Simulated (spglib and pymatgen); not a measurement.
## CaCuSn in Imm2

```cif
data_Ca12Cu12Sn12
_chemical_formula_sum 'Ca12 Cu12 Sn12'
_space_group_name_H-M_alt 'Imm2'
_space_group_IT_number 44
_space_group_name_Hall 'I 2 -2'
_cell_length_a 4.57888
_cell_length_b 22.10717
_cell_length_c 7.88495
_cell_angle_alpha 90.000
_cell_angle_beta 90.000
_cell_angle_gamma 90.000
loop_
_atom_site_label
_atom_site_type_symbol
_atom_site_symmetry_multiplicity
_atom_site_Wyckoff_symbol
_atom_site_fract_x
_atom_site_fract_y
_atom_site_fract_z
_atom_site_occupancy
Ca1 Ca 4 d 0.00000 0.33510 0.07670 1
Ca2 Ca 4 d 0.00000 0.16940 0.99680 1
Ca3 Ca 2 a 0.00000 0.00000 0.07830 1
Ca4 Ca 2 b 0.50000 0.00000 0.49350 1
Cu1 Cu 4 d 0.50000 0.23060 0.20340 1
Cu2 Cu 4 d 0.00000 0.42830 0.37250 1
Cu3 Cu 4 d 0.00000 0.10400 0.37080 1
Sn1 Sn 4 d 0.00000 0.06770 0.70160 1
Sn2 Sn 4 d 0.50000 0.09970 0.19970 1
Sn3 Sn 4 d 0.00000 0.23310 0.37450 1
```

Question: Decompose the zone-centre vibrations into irreducible representations and say which are IR or Raman active.

Answer: Point group mm2, 18 atoms in the primitive cell, 54 modes. Γ = 18A1 + 8A2 + 10B1 + 18B2. Acoustic: A1 + B1 + B2. IR active: 17A1 + 9B1 + 17B2. Raman active: 17A1 + 8A2 + 9B1 + 17B2. Silent: none. (Labels as in phonopy's character tables, standard setting.)

The structure is the DFT-relaxed one (GGA, GGA+U or r2SCAN) of Materials Project entry mp-570879. By spglib and pymatgen, symprec 0.01 Å.
